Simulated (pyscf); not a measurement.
Optimised with ωB97X-D3(BJ)/def2-SVP in PySCF.

**Question.** For the elementary gas-phase step HO–Si(OH)(OH)–OH (SMILES O[Si](O)(O)O) + NH₃ (SMILES N) → H₂O (SMILES O) + H₂N–Si(OH)(OH)–OH (SMILES N[Si](O)(O)O) (singlet surface; O–Si, H–N broken, H–O, N–Si formed), what barrier and reaction energy does ωB97M-D3(BJ)/def2-TZVP give, measured from the separated reactants?

**Answer.** ΔE‡ = 1.20 eV, ΔE = +0.52 eV. Zero-point energy shifts the barrier by +0.04 eV. It is a four-centre exchange, with an imaginary mode of 907i cm⁻¹. On the reactant side the descent ends in an adduct with a N–Si contact, 0.24 eV under the separated species and 1.43 eV under the saddle at ωB97X-D3(BJ)/def2-TZVP. On the product side the descent ends in a bound adduct, 0.45 eV under the separated species and 1.13 eV under the saddle at ωB97X-D3(BJ)/def2-TZVP. What is counted as formed (N–Si) is already present as a longer contact in the reactant adduct; forming that adduct is a step of its own. One saddle was located; it need not be the lowest between these sides.
